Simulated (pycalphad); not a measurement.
CALPHAD calculation (pycalphad, COST 507 light-alloy database (1999)), 1 atm. No gas phase is included, though pure Li would boil below 1627 °C. These are 1990s assessments: newer ones move some temperatures and phases.

Question: How does the equilibrium phase assembly of Al-23.6Li-3.23Cu (at.%) change on cooling from 1627 °C to 227 °C?

Answer: 
| T (°C) | phases above | phases below |
|---|---|---|
| 579.4 | liquid | ALLI + liquid |
| 575.5 | ALLI + liquid | ALLI + fcc + liquid |
| 565.9 | ALLI + fcc + liquid | ALCULI_T2 + ALLI + fcc |
Changes were sought between steps of 25 K, so a narrower field can be missed.

Database names, with the compositions (at.%) that they take in these runs: ALLI: Al 53 Li 46; ALCULI_T2: Al 57 Li 32 Cu 11.
